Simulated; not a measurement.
A set of related cells and their volume per atom.

Cell A: B (P4₂/nnm), 50 atoms in the cell; this is a cell whose start was taken from, or built on, an entry of a structure database, and that this text hasn't matched to a measured one, k-point mesh 4×4×7 on the run's own vectors.
```
B
1.0
    8.84254     0.00000     0.00000
    0.00000     8.84254     0.00000
    0.00000     0.00000     4.94713
B
50
Cartesian
  2.91586   0.76313   2.00094
  3.65814   7.33713   4.47451
  5.92667   8.07941   2.00094
  5.18440   1.50540   4.47451
  2.91586   8.07941   2.94618
  3.65814   1.50540   0.47262
  5.92667   0.76313   2.94618
  5.18440   7.33713   0.47262
  1.50540   3.65814   0.47262
  0.76313   5.92667   2.94618
  7.33713   5.18440   0.47262
  8.07941   2.91586   2.94618
  1.50540   5.18440   4.47451
  0.76313   2.91586   2.00094
  7.33713   3.65814   4.47451
  8.07941   5.92667   2.00094
  2.01752   0.73186   0.44039
  3.68941   6.43879   2.91395
  6.82502   8.11068   0.44039
  5.15313   2.40375   2.91395
  2.01752   8.11068   4.50674
  3.68941   2.40375   2.03317
  6.82502   0.73186   4.50674
  5.15313   6.43879   2.03317
  2.40375   3.68941   2.03317
  0.73186   6.82502   4.50674
  6.43879   5.15313   2.03317
  8.11068   2.01752   4.50674
  2.40375   5.15313   2.91395
  0.73186   2.01752   0.44039
  6.43879   3.68941   2.91395
  8.11068   6.82502   0.44039
  1.13867   1.13867   1.94034
  3.28260   5.55993   4.41390
  7.70387   7.70387   1.94034
  5.55993   3.28260   4.41390
  1.13867   7.70387   3.00679
  3.28260   3.28260   0.53322
  7.70387   1.13867   3.00679
  5.55993   5.55993   0.53322
  2.17437   2.17437   2.85183
  2.24690   6.59564   0.37826
  6.66817   6.66817   2.85183
  6.59564   2.24690   0.37826
  2.17437   6.66817   2.09530
  2.24690   2.24690   4.56886
  6.66817   2.17437   2.09530
  6.59564   6.59564   4.56886
  0.00000   0.00000   2.47356
  4.42127   4.42127   0.00000
```

Cell B: B (Pnnm), 28 atoms in the cell; this is a cell whose start was taken from, or built on, an entry of a structure database, and that this text hasn't matched to a measured one, k-point mesh 7×6×5 on the run's own vectors.
```yaml
crystal:
  lattice:
    - [5.04038, 0.00000, 0.00000]
    - [0.00000, 5.60821, 0.00000]
    - [0.00000, 0.00000, 6.92376]
  atoms:
    - { symbol: B, position: [0.65280, 0.90736, 0.29099] }
    - { symbol: B, position: [0.34720, 0.09264, 0.70901] }
    - { symbol: B, position: [0.34720, 0.09264, 0.29099] }
    - { symbol: B, position: [0.65280, 0.90736, 0.70901] }
    - { symbol: B, position: [0.15280, 0.59264, 0.20901] }
    - { symbol: B, position: [0.84720, 0.40736, 0.79099] }
    - { symbol: B, position: [0.84720, 0.40736, 0.20901] }
    - { symbol: B, position: [0.15280, 0.59264, 0.79099] }
    - { symbol: B, position: [0.14795, 0.77125, 0.00000] }
    - { symbol: B, position: [0.85205, 0.22875, 0.00000] }
    - { symbol: B, position: [0.64795, 0.72875, 0.50000] }
    - { symbol: B, position: [0.35205, 0.27125, 0.50000] }
    - { symbol: B, position: [0.83564, 0.99189, 0.50000] }
    - { symbol: B, position: [0.16436, 0.00811, 0.50000] }
    - { symbol: B, position: [0.33564, 0.50811, 0.00000] }
    - { symbol: B, position: [0.66436, 0.49189, 0.00000] }
    - { symbol: B, position: [0.33939, 0.78108, 0.37436] }
    - { symbol: B, position: [0.66061, 0.21892, 0.62564] }
    - { symbol: B, position: [0.66061, 0.21892, 0.37436] }
    - { symbol: B, position: [0.33939, 0.78108, 0.62564] }
    - { symbol: B, position: [0.83939, 0.71892, 0.12564] }
    - { symbol: B, position: [0.16061, 0.28108, 0.87436] }
    - { symbol: B, position: [0.16061, 0.28108, 0.12564] }
    - { symbol: B, position: [0.83939, 0.71892, 0.87436] }
    - { symbol: B, position: [0.17014, 0.52069, 0.50000] }
    - { symbol: B, position: [0.82986, 0.47931, 0.50000] }
    - { symbol: B, position: [0.67014, 0.97931, 0.00000] }
    - { symbol: B, position: [0.32986, 0.02069, 0.00000] }
```

Cell C: B (Cmce), 4 atoms in the cell; this is a structure built by hand that this text hasn't matched to a measured one, k-point mesh 14×14×10 on the run's own vectors.
```
CELL_PARAMETERS angstrom
     -2.93717     0.00000     0.00000
      1.46858    -2.66236     0.00000
      0.00000     0.00000     3.26430
ATOMIC_POSITIONS crystal
  B  0.84409 0.68818 0.09011
  B  0.65591 0.31182 0.59011
  B  0.34409 0.68818 0.40989
  B  0.15591 0.31182 0.90989
```

Plane-wave PAW calculations with the program, its default PAW set. Each column's cells are at rest at that level. Cells are local rest points, mostly with their start's symmetry. Larger cells are relaxed from a start prepared with the learned potential CHGNet, on a coarser mesh till forces fall under 0.03 eV/Å, which some starts already meet. The meshes named are those of the closing points.

Values (Å³):

```tsv
system	PBE	r2SCAN (own geometry)
A	7.74	7.70
B	6.99	6.98
C	6.38	6.38
```

With PBE the value is lowest for C and highest for A. With r2SCAN (own geometry) the value is lowest for C and highest for A.
